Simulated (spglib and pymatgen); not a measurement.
Space group P6₃/mmc (No. 194); a = 5.529 Å, b = 5.529 Å, c = 22.505 Å, α = 90.00°, β = 90.00°, γ = 120.00°

```json
[
 {"atom": "Y", "site": "4f", "symmetry": "3m.", "x": "0.6667", "y": "0.3333", "z": "0.0273"},
 {"atom": "Y", "site": "4f", "symmetry": "3m.", "x": "0.6667", "y": "0.3333", "z": "0.1737"},
 {"atom": "Si", "site": "2a", "symmetry": "-3m.", "x": "0.0000", "y": "0.0000", "z": "0.0000"},
 {"atom": "Si", "site": "4f", "symmetry": "3m.", "x": "0.3333", "y": "0.6667", "z": "0.1678"},
 {"atom": "Si", "site": "4e", "symmetry": "3m.", "x": "0.0000", "y": "0.0000", "z": "0.1674"},
 {"atom": "Ir", "site": "12k", "symmetry": ".m.", "x": "0.1672", "y": "0.3344", "z": "0.0874"},
 {"atom": "Ir", "site": "6h", "symmetry": "mm2", "x": "0.1669", "y": "0.3338", "z": "0.2500"}
]
```

Task: Decompose the zone-centre vibrations into irreducible representations and say which are IR or Raman active.

Result: Point group 6/mmm, 36 atoms in the primitive cell, 108 modes. Γ = 7A1g + 2A2g + 7B1g + B2g + 8E1g + 9E2g + A1u + 8A2u + 2B1u + 8B2u + 10E1u + 9E2u. Acoustic: A2u + E1u. IR active: 7A2u + 9E1u. Raman active: 7A1g + 8E1g + 9E2g. Silent: 2A2g + 7B1g + B2g + A1u + 2B1u + 8B2u + 9E2u. (Labels as in phonopy's character tables, standard setting.)

Task: Can this crystal be polar, piezoelectric or chiral, and how many independent tensor components has it?

Result: 
- Point group: 6/mmm
- Centre of inversion: yes
- Chiral (Sohncke) group: no
- Spontaneous polarisation: forbidden
- Dielectric tensor: 2 independent; non-zero ε11, ε22, ε33
- Piezoelectric tensor: all zero
- Elastic tensor: 5 independent; non-zero C11, C12, C13, C22, C23, C33, C44, C55, C66

(Cartesian frame: a along x, b in the xy plane; Voigt indices.)

The structure is the DFT-relaxed one (GGA, GGA+U or r2SCAN) of Materials Project entry mp-1207756. Worked out with spglib and pymatgen to 0.01 Å.
